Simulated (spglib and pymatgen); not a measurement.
Space group Cm (No. 8); a = 16.7606 Å, b = 10.7701 Å, c = 9.8783 Å, α = γ = 90.00°, β = 119.74°

```
atom  site  symmetry       x       y       z
----  ----  --------  ------  ------  ------
Re      4b         1  0.2399  0.1135  0.1454
Re      4b         1  0.2593  0.3865  0.8538
Re      2a         m  0.3545  0.0000  0.3738
Re      2a         m  0.1458  0.5000  0.6257
Br      4b         1  0.1255  0.1593  0.2186
Br      4b         1  0.3743  0.3408  0.7819
Br      4b         1  0.3289  0.1587  0.0046
Br      4b         1  0.1682  0.3402  0.9903
Br      2a         m  0.1192  0.0000  0.9013
Br      2a         m  0.3787  0.5000  0.0985
Br      2a         m  0.2856  0.0000  0.5380
Br      2a         m  0.2149  0.5000  0.4621
Br      2a         m  0.4902  0.0000  0.3262
Br      2a         m  0.0101  0.5000  0.6726
Br      4b         1  0.3599  0.2376  0.3793
Cl      4b         1  0.1446  0.2757  0.6271
```

Problem. Expand the sites to the full conventional cell.

Solution. 48 atoms, in fractional coordinates:

```
atom       x       y       z
----  ------  ------  ------
Re    0.2399  0.1135  0.1454
Re    0.2399  0.8865  0.1454
Re    0.7399  0.3865  0.1454
Re    0.7399  0.6135  0.1454
Re    0.2593  0.3865  0.8538
Re    0.2593  0.6135  0.8538
Re    0.7593  0.1135  0.8538
Re    0.7593  0.8865  0.8538
Re    0.3545  0.0000  0.3738
Re    0.8545  0.5000  0.3738
Re    0.1458  0.5000  0.6257
Re    0.6458  0.0000  0.6257
Br    0.1255  0.1593  0.2186
Br    0.1255  0.8407  0.2186
Br    0.6255  0.3407  0.2186
Br    0.6255  0.6593  0.2186
Br    0.3743  0.3408  0.7819
Br    0.3743  0.6592  0.7819
Br    0.8743  0.1592  0.7819
Br    0.8743  0.8408  0.7819
Br    0.3289  0.1587  0.0046
Br    0.3289  0.8413  0.0046
Br    0.8289  0.3413  0.0046
Br    0.8289  0.6587  0.0046
Br    0.1682  0.3402  0.9903
Br    0.1682  0.6598  0.9903
Br    0.6682  0.1598  0.9903
Br    0.6682  0.8402  0.9903
Br    0.1192  0.0000  0.9013
Br    0.6192  0.5000  0.9013
Br    0.3787  0.5000  0.0985
Br    0.8787  0.0000  0.0985
Br    0.2856  0.0000  0.5380
Br    0.7856  0.5000  0.5380
Br    0.2149  0.5000  0.4621
Br    0.7149  0.0000  0.4621
Br    0.4902  0.0000  0.3262
Br    0.9902  0.5000  0.3262
Br    0.0101  0.5000  0.6726
Br    0.5101  0.0000  0.6726
Br    0.3599  0.2376  0.3793
Br    0.3599  0.7624  0.3793
Br    0.8599  0.2624  0.3793
Br    0.8599  0.7376  0.3793
Cl    0.1446  0.2757  0.6271
Cl    0.1446  0.7243  0.6271
Cl    0.6446  0.2243  0.6271
Cl    0.6446  0.7757  0.6271
```

Coordinates from mp-1219236 of the Materials Project (computed, not measured). Analysis: spglib and pymatgen, 0.01 Å.
